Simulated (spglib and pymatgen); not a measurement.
Space group R3m, hexagonal axes (No. 160); a = 4.6112 Å, b = 4.6112 Å, c = 22.5198 Å, α = 90.00°, β = 90.00°, γ = 120.00°

```tsv
atom	site	symmetry	x	y	z
Mg	3a	3m	0.0000	0.0000	0.5008
Cd	3a	3m	0.0000	0.0000	0.9995
Te	3a	3m	0.0000	0.0000	0.8734
Te	3a	3m	0.0000	0.0000	0.3763
```

**Question.** Generate every atomic position in the conventional cell.

**Answer.** 12 atoms, in fractional coordinates:

| atom | x | y | z |
|---|---|---|---|
| Mg | 0.0000 | 0.0000 | 0.5008 |
| Mg | 0.3333 | 0.6667 | 0.1675 |
| Mg | 0.6667 | 0.3333 | 0.8341 |
| Cd | 0.0000 | 0.0000 | 0.9995 |
| Cd | 0.3333 | 0.6667 | 0.6662 |
| Cd | 0.6667 | 0.3333 | 0.3328 |
| Te | 0.0000 | 0.0000 | 0.8734 |
| Te | 0.3333 | 0.6667 | 0.5401 |
| Te | 0.6667 | 0.3333 | 0.2067 |
| Te | 0.0000 | 0.0000 | 0.3763 |
| Te | 0.3333 | 0.6667 | 0.0430 |
| Te | 0.6667 | 0.3333 | 0.7096 |

The structure is the DFT-relaxed one (GGA, GGA+U or r2SCAN) of Materials Project entry mp-1222019. Worked out with spglib and pymatgen to 0.01 Å.
